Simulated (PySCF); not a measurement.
Gas-phase reaction: SO2 + H2O ⇌ H2S + 3 O

Method: PySCF energies (xtb for GFN2) plus ideal-gas RRHO corrections (1 bar). The comparison is the NASA 1993 polynomial table, which mixes measured and estimated data. † marks an energy on the PBE0/def2-TZVP geometry and frequencies; other levels use their own. 6-31G* has spherical d functions here. Open shells (unrestricted): O (multiplicity 3); the rest are closed-shell singlets. GFN2 has no spin-polarisation term. Spin-orbit splitting is ignored; it lowers the true energy and changes the entropy of O. B3LYP is the form with VWN-RPA correlation.

Levels: a) PBE/def2-TZVP†; b) B3LYP/def2-TZVP†; c) GFN2-xTB; d) HF/6-31G*; e) BLYP/def2-TZVP†.

Order the levels by the distance of their ΔH°(298 K) from the table for this reaction, closest first.

e (+15 kJ), b (-57 kJ), a (+76 kJ), d (-877 kJ), c (+1016 kJ)

The table gives 1266 kJ. The order holds for this reaction alone, and for the 1993 entries, some of which have been revised since.
